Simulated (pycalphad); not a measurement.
Phase fractions of Mg-2.508Al-0.4348Li (wt.%)

Computed with pycalphad from the COST 507 light-alloy database (1999), at 1 atm. These are 1990s assessments: newer ones move some temperatures and phases. Amounts are mole fractions of atoms. Kinetics are ignored, which matters at the lower temperatures.

```tsv
T (K)	LIQUID	HCP_A3	ALLI	ALMG_GAMMA
925	1.000	-	-	-
900	0.512	0.488	-	-
875	?	?	-	-
850	-	1.000	-	-
525	-	1.000	-	-
500	-	0.997	0.003	-
475	-	0.988	0.012	-
450	-	0.981	0.019	-
425	-	0.976	0.024	-
400	-	?	?	-
375	-	0.971	0.029	-
350	-	0.969	0.030	0.001
```

Some entries are withheld; supply them.


- 875, LIQUID: 0.012
- 875, HCP_A3: 0.988
- 400, HCP_A3: 0.973
- 400, ALLI: 0.027

Database names, with the compositions (at.%) that they take in these runs: ALLI: Al 50 Li 49 Mg 0; ALMG_GAMMA: Mg 59 Al 41. HCP_A3 is hcp.
